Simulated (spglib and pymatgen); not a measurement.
Simulated powder pattern, Fe Kα, λ = 1.93735 Å (kinematic, ideal powder, no thermal factors, no anomalous dispersion; the 14 strongest lines at most, above 1 %, up to 2θ = 90°):

```tsv
2θ (°)	I/Imax (%)
19.79	100
22.89	70
32.59	16
38.42	42
40.20	20
46.76	63
51.24	11
52.68	34
58.16	4.7
62.06	20
68.28	37
71.88	19
73.06	16
86.84	13
```

Problem. Which structure gives this pattern?
A) H8Pd(NCl3)2, Fm-3m (No. 225), a = b = c = 9.7642 Å, α = β = γ = 90.00°
B) SbH4NCl6, C2/c (No. 15), a = 12.3374 Å, b = 6.4539 Å, c = 12.3251 Å, α = γ = 90.00°, β = 101.76°
C) InH4NCl4, I4₁/a, origin choice 1 (No. 88), a = b = 7.1644 Å, c = 15.6495 Å, α = β = γ = 90.00°
D) TlH4NCl4, I4₁/a, origin choice 1 (No. 88), a = b = 7.2027 Å, c = 15.9514 Å, α = β = γ = 90.00°

Solution. A, H8Pd(NCl3)2, Fm-3m (No. 225), a = b = c = 9.7642 Å, α = β = γ = 90.00°

Other candidates: TlH4NCl4, DFT-relaxed, Materials Project mp-24375; SbH4NCl6, DFT-relaxed, Materials Project mp-849325; InH4NCl4, DFT-relaxed, Materials Project mp-863731.

Coordinates from mp-643397 of the Materials Project (computed, not measured). Worked out with spglib and pymatgen to 0.01 Å.
